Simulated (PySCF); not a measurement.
Gas-phase reaction: 3 CCl3 = CCl + 2 CCl4

Method: PySCF energies (xtb for GFN2) plus ideal-gas RRHO corrections (1 bar). 'Table' is the NASA 1993 thermochemical table (part measured, part estimated). After a fit of one offset per element over all species, the range-separated, M06-2X, PBE0/def2-QZVP and CCSD(T)/def2-TZVPP enthalpies, where run, lie to one side of the table for CCl (-67 kJ/mol): a fault of the table's entry, another state or a shared error of the levels is possible; this was not checked at source. † marks an energy on the PBE0/def2-TZVP geometry and frequencies; other levels use their own. MP2 and CCSD(T) freeze the core. Open shells (unrestricted): CCl3 (multiplicity 2), CCl (multiplicity 2); the rest are closed-shell singlets. GFN2 has no spin-polarisation term. Spin-orbit splitting is ignored; it lowers the true energy and changes the entropy of CCl. MP2 isn't extrapolated to the basis-set limit. CCSD(T) isn't extrapolated to the basis-set limit. The table's entry may be an old estimate for CCl3, CCl (not checked at source).

```tsv
level	ΔH°(298 K), kJ
table	72.0
CCSD(T)/def2-SVP†	33.2
CCSD(T)/def2-TZVPP†	…
GFN2-xTB	…
M06-2X/def2-TZVP†	45.1
MP2/def2-TZVPP†	…
PBE/def2-SVP	83.0
PBE0/def2-QZVP†	96.7
r2SCAN/def2-TZVP†	100.4
LDA/def2-TZVP†	…
```

**Question.** Complete the blanks.

**Answer.** 
- CCSD(T)/def2-TZVPP†, ΔH°(298 K), kJ: 25.4
- GFN2-xTB, ΔH°(298 K), kJ: 59.3
- MP2/def2-TZVPP†, ΔH°(298 K), kJ: 15.6
- LDA/def2-TZVP†, ΔH°(298 K), kJ: 85.4
